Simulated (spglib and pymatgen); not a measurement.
```cif
data_Mn4O12Sb2Sc2
_chemical_formula_sum 'Sc2 Mn4 Sb2 O12'
_space_group_name_H-M_alt 'P1'
_space_group_IT_number 1
_space_group_name_Hall 'P 1'
_cell_length_a 6.30059
_cell_length_b 6.32754
_cell_length_c 6.33481
_cell_angle_alpha 91.093
_cell_angle_beta 91.069
_cell_angle_gamma 91.152
loop_
_atom_site_label
_atom_site_type_symbol
_atom_site_symmetry_multiplicity
_atom_site_Wyckoff_symbol
_atom_site_fract_x
_atom_site_fract_y
_atom_site_fract_z
_atom_site_occupancy
Sc1 Sc 1 a 0.94040 0.43640 0.24920 1
Sc2 Sc 1 a 0.25170 0.94390 0.43590 1
Mn1 Mn 1 a 0.43870 0.25160 0.94770 1
Mn2 Mn 1 a 0.05710 0.56020 0.75240 1
Mn3 Mn 1 a 0.74900 0.05480 0.56510 1
Mn4 Mn 1 a 0.56050 0.74950 0.05010 1
Sb1 Sb 1 a 0.99920 0.99870 0.99790 1
Sb2 Sb 1 a 0.49900 0.49880 0.49920 1
O1 O 1 a 0.19500 0.57890 0.41760 1
O2 O 1 a 0.41960 0.19610 0.56530 1
O3 O 1 a 0.58950 0.43010 0.20160 1
O4 O 1 a 0.80380 0.42540 0.56200 1
O5 O 1 a 0.55830 0.80360 0.42720 1
O6 O 1 a 0.42160 0.56490 0.79620 1
O7 O 1 a 0.96670 0.09590 0.30550 1
O8 O 1 a 0.29880 0.95780 0.10090 1
O9 O 1 a 0.08450 0.30470 0.96960 1
O10 O 1 a 0.05250 0.91080 0.69710 1
O11 O 1 a 0.69970 0.04040 0.90940 1
O12 O 1 a 0.91440 0.69750 0.05030 1
```

Question: Which lines does a powder of this crystal give with neutron radiation (λ = 1.5401 Å)?

Answer: Simulated powder pattern, neutron, λ = 1.5401 Å (kinematic, ideal powder, no thermal factors, coherent scattering alone; the 30 strongest lines at most, above 1 %, up to 2θ = 90°):

| 2θ (°) | I/Imax (%) | hkl |
|---|---|---|
| 13.97 | 91 | (001) |
| 14.05 | 41 | (100) |
| 19.67 | 100 | (-1 0 1)+(1 -1 0) |
| 20.05 | 31 | (101) |
| 20.08 | 58 | (110) |
| 24.20 | 47 | (1 -1 1)+(-1 1 1) |
| 24.85 | 34 | (111) |
| 28.19 | 62 | (020) |
| 31.84 | 22 | (021)+(102) |
| 34.57 | 34 | (1 -1 2) |
| 34.58 | 28 | (-1 1 2) |
| 34.59 | 42 | (-1 2 1) |
| 34.66 | 48 | (2 -1 1) |
| 34.70 | 23 | (2 1 -1) |
| 35.38 | 24 | (211) |
| 44.98 | 66 | (-1 0 3) |
| 45.00 | 35 | (0 -3 1) |
| 45.51 | 43 | (013) |
| 45.60 | 55 | (130) |
| 45.74 | 65 | (301) |
| 53.61 | 41 | (1 2 -3)+(1 -3 2) |
| 53.66 | 31 | (2 -3 1) |
| 53.76 | 42 | (-3 1 2)+(-3 2 1) |
| 62.83 | 28 | (033) |
| 66.54 | 60 | (204)+(042) |
| 66.84 | 30 | (420) |
| 72.42 | 24 | (2 2 -4) |
| 73.22 | 26 | (4 2 -2) |
| 75.93 | 23 | (1 -3 4) |
| 76.09 | 21 | (-3 4 1) |

The structure is the DFT-relaxed one (GGA, GGA+U or r2SCAN) of Materials Project entry mp-1219325. Analysis: spglib and pymatgen, 0.01 Å.
